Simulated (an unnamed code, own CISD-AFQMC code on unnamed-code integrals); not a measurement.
CH2S, SMILES `[CH]S` (H–C–S–H torsion 0°) (charge 0, multiplicity 1).

Cartesian coordinates (Å):
SMILES: S[CH]
```xyz
4

C     -0.8880     0.4797     0.0024
S      0.7282     0.6626     0.0051
H     -1.1958    -0.5714    -0.0049
H      1.3556    -0.5709    -0.0026
```
Charge 0, spin multiplicity 1.

Frozen-core correlation energies in cc-pVTZ at a geometry from B3LYP-D3(BJ)/def2-TZVP, on an HF energy of -436.48512 Ha (<S^2> = 0.00, restricted and unstable towards unrestricted orbitals). Wave-function levels are from the unnamed code, the walk from an own CISD-AFQMC code on the unnamed code integrals (time step 0.005/Ha, trial state from CCSD amplitudes, largest double 0.08).

```
level    correlation energy (mHa)
-------  ------------------------
MP2                        -322.5
CCSD                       -354.2
CCSD(T)                    -371.9
```

Problem. What correlation energy does phaseless AFQMC give, and where does it lie among these levels?

Solution. -373.7 ± 0.4 mHa (one standard error). AFQMC minus each level: MP2 -51.2 mHa, CCSD -19.6 mHa, CCSD(T) -1.9 mHa.
